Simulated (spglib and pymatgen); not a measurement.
Simulated powder pattern, Co Kα, λ = 1.79026 Å (kinematic, ideal powder, no thermal factors, no anomalous dispersion; the 14 strongest lines at most, above 1 %, up to 2θ = 90°):

| 2θ (°) | I/Imax (%) |
|---|---|
| 17.04 | 45 |
| 29.15 | 14 |
| 29.48 | 19 |
| 32.53 | 100 |
| 34.39 | 16 |
| 39.35 | 18 |
| 42.57 | 20 |
| 42.61 | 30 |
| 43.69 | 12 |
| 44.41 | 5.3 |
| 44.77 | 8.2 |
| 51.99 | 6.9 |
| 53.40 | 9.3 |
| 62.23 | 5.8 |

Question: Pick the candidate that matches the pattern.
A) Li2HClO, Pnma (No. 62), a = 9.5308 Å, b = 5.5578 Å, c = 5.8440 Å, α = β = γ = 90.00°
B) KLi2H3O3, P2₁/m (No. 11), a = 5.7819 Å, b = 5.1646 Å, c = 6.3224 Å, α = γ = 90.00°, β = 103.14°
C) LiH3C2O5, P1 (No. 1), a = 3.6060 Å, b = 5.1913 Å, c = 6.1607 Å, α = 79.14°, β = 84.95°, γ = 77.61°
D) LiH2BrO, Cmcm (No. 63), a = 8.1283 Å, b = 8.2011 Å, c = 8.0465 Å, α = β = γ = 90.00°

Answer: C, LiH3C2O5, P1 (No. 1), a = 3.6060 Å, b = 5.1913 Å, c = 6.1607 Å, α = 79.14°, β = 84.95°, γ = 77.61°

Other candidates: KLi2H3O3, DFT-relaxed, Materials Project mp-1188395; LiH2BrO, DFT-relaxed, Materials Project mp-754153; Li2HClO, DFT-relaxed, Materials Project mp-1120754.

Coordinates from mp-1102469 of the Materials Project (computed, not measured). (spglib and pymatgen; tolerance 0.01 Å.)
